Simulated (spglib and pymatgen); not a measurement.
## Mg$_{2}$MnGa$_{3}$: a form to analyse

This cell was written in a non-standard basis with a shifted origin.

```
Mg2MnGa3
1.0
    1.84834     9.25516    -3.09890
   -3.21333    -7.53185    -5.95842
   -0.03115     8.35262     1.59392
Ga Mg Mn
6 4 2
Direct
  0.40319   0.81221   0.70914
  0.23573   0.63217   0.94656
  0.57065   0.99225   0.47172
  0.40319   0.81221   0.20914
  0.57065   0.46471   0.94418
  0.23573   0.15971   0.47410
  0.75127   0.13817   0.12102
  0.05511   0.48625   0.66526
  0.75127   0.13817   0.75302
  0.05511   0.48625   0.29726
  0.73305   0.64728   0.46435
  0.07333   0.97714   0.95393
```

Question: What is the symmetry of this crystal? Give space group, standard cell and sites.

Answer: Orthorhombic, point group mmm, Pearson symbol oS24; the primitive cell holds 12 atoms. Sites, in one of the equivalent choices of origin:

Space group Cmcm (No. 63); a = 5.4999 Å, b = 8.6735 Å, c = 8.5034 Å, α = β = γ = 90.00°

| atom | site | symmetry | x | y | z |
|---|---|---|---|---|---|
| Mg | 8f | m.. | 0.0000 | 0.3260 | 0.0660 |
| Mn | 4c | m2m | 0.0000 | 0.1649 | 0.7500 |
| Ga | 8g | ..m | 0.2638 | 0.0837 | 0.2500 |
| Ga | 4a | 2/m.. | 0.0000 | 0.0000 | 0.0000 |

The structure is the DFT-relaxed one (GGA, GGA+U or r2SCAN) of Materials Project entry mp-1210648. (spglib and pymatgen; tolerance 0.01 Å.)
